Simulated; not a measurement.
A self-consistent single point of a (100) slab of KZnF3 (cut from a parent of space group no. 221; 10 atoms in the cell) with the unnamed code.

Level of theory: PBE (plane waves, PAW; the unnamed code).

```xyz
10
Lattice="4.0621 0.0000 0.0000 0.0000 4.0621 0.0000 0.0000 0.0000 20.0933" Properties=species:S:1:pos:R:3 pbc="T T T"
K      0.0000     0.0000     9.0311
Zn     2.0311     2.0311     7.0000
F      0.0000     2.0311     7.0000
F      2.0311     2.0311     9.0311
F      2.0311     0.0000     7.0000
K      0.0000     0.0000    13.0933
Zn     2.0311     2.0311    11.0622
F      0.0000     2.0311    11.0622
F      2.0311     2.0311    13.0933
F      2.0311     0.0000    11.0622
```

Reference input (self-consistent single point, DFT, PBE, plane waves, default PAW files): basis.ecutwfc = 420 eV; kpoints.mp_grid.grid = 6 6 1; hamiltonian.xc = pbe; hamiltonian.pseudopotentials = {kind: paw} (the program's default PAW files); scf.occupations.method = fermi_dirac; scf.occupations.width = 0.01 eV. This run's input differs from it in these lines:

Input for the unnamed code:
```diff
@@ -17,3 +17,3 @@
 basis:
-  ecutwfc: 420.0
+  ecutwfc: 250.0
 kpoints:
```

Output, abridged:

```
SCF iter   1: F=—  HF=-14553.678009 eV  |F-HF|=—  |Δ(HF+E_count)|=         —  Δρ=5.05e-2  dr2=2.44e0  ethr=1.77e-3  ⟨swp⟩=7.8  Hψ=2222  notcnv=0  defer=6
all-band conjugate gradients solve this SCF's bands
preconditioner: auto → Resta (q_TF=auto, 2.170 Å⁻¹)
SCF iter   2: F=—  HF=-14552.688632 eV  |F-HF|=—  |Δ(HF+E_count)|=   9.89e-1  Δρ=1.54e-2  dr2=3.09e-1  ethr=1.77e-3  ⟨swp⟩=2.3  Hψ=1061  notcnv=0  defer=49
   [... lines left out ...]
SCF iter   6: F=—  HF=-14552.679400 eV  |F-HF|=—  |Δ(HF+E_count)|=   8.75e-5  Δρ=1.34e-4  dr2=3.38e-5  ethr=1.67e-7  ⟨swp⟩=2.1  Hψ=825  notcnv=0  defer=38
SCF iter   7: F=—  HF=-14552.672875 eV  |F-HF|=—  |Δ(HF+E_count)|=   6.53e-3  Δρ=4.23e-5  dr2=2.26e-6  ethr=4.02e-8  ⟨swp⟩=2.0  Hψ=972  notcnv=0  defer=38
SCF iter   8: F=—  HF=-14552.672890 eV  |F-HF|=—  |Δ(HF+E_count)|=   1.48e-5  Δρ=1.38e-5  dr2=2.52e-7  ethr=2.69e-9  ⟨swp⟩=2.0  Hψ=843  notcnv=0  defer=38
SCF iter   9: F=-14552.672892 eV  HF=-14552.672892 eV  |F-HF|=6.74e-8  |Δ(HF+E_count)|=   2.31e-6  Δρ=6.46e-6  dr2=8.67e-8  ethr=1.19e-10  ⟨swp⟩=13.1  Hψ=2406  notcnv=0
SCF 1 converged in 9 iterations: F = -14552.672892 eV  dr2 = 8.67e-8
Free energy (F): -14552.672892 eV
Internal energy: -14552.672892 eV  (E = F + TS)
E sigma→0 (E₀):  -14552.672892 eV
Fermi energy:    -0.423630 eV
--- Forces (eV/Å), atoms counted from 1 ---
  atom   1  K     -0.00000000     0.00000000    -0.07531941
  atom   2  Zn     0.00000000    -0.00000000     0.52242312
  atom   3  F     -0.00000000     0.00000000    -0.17875697
  atom   4  F     -0.00000000     0.00000000    -0.16829583
  atom   5  F     -0.00000000    -0.00000000    -0.17875697
  atom   6  K     -0.00000000    -0.00000000    -0.28611875
  atom   7  Zn     0.00000000     0.00000000     0.41412500
  atom   8  F     -0.00000000    -0.00000000    -0.00541510
  atom   9  F     -0.00000000     0.00000000    -0.03828046
  atom  10  F     -0.00000000     0.00000000    -0.00541510
--- Stress (GPa, compression-positive) ---
       -1.322082       0.000000       0.000000
        0.000000      -1.322082       0.000000
        0.000000       0.000000      -0.465793
  P = ⅓ Tr σ = -1.0367 GPa (-10.367 kbar)
  The stress holds the Pulay correction. Without it, at fixed plane waves, as pw.x and ABINIT print it: P = -45.7876 GPa
```

The run converged in 9 iterations. Against the reference run the free energy goes up by 1.91 eV/atom, the largest force goes from 0.412 to 0.522 eV/Å and the gap on the mesh goes from 2.951 to 3.396 eV.

The starting cell has typed, rounded lattice constants, without a prior relaxation at this level. The slab is cut from that crystal, and its faces are unrelaxed. Its lattice was rescaled by up to half a per cent. Spin polarisation is off, though cut faces can carry moments; a gap of a slab can lie between surface states. The two faces of this cut differ, and no dipole correction was used. The cutoff lies below the one recommended for these files.
